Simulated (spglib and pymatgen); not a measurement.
Space group Fm-3m (No. 225); a = b = c = 11.427 Å, α = β = γ = 90.00°

```tsv
atom	site	symmetry	x	y	z
Zr	24e	4m.m	0.0000	0.0000	0.2871
Ni	4a	m-3m	0.0000	0.0000	0.0000
Ni	24d	m.mm	0.0000	0.2500	0.2500
Ni	32f	.3m	0.1200	0.1200	0.1200
Ni	32f	.3m	0.3286	0.3286	0.3286
```

Task: Decompose the zone-centre vibrations into irreducible representations and say which are IR or Raman active.

Result: Point group m-3m, 29 atoms in the primitive cell, 87 modes. Γ = 3A1g + 3Eg + 3T1g + 5T2g + 3A2u + 3Eu + 10T1u + 5T2u. Acoustic: T1u. IR active: 9T1u. Raman active: 3A1g + 3Eg + 5T2g. Silent: 3T1g + 3A2u + 3Eu + 5T2u. (Labels as in phonopy's character tables, standard setting.)

Structure: Materials Project mp-1194271, relaxed with DFT. Worked out with spglib and pymatgen to 0.01 Å.
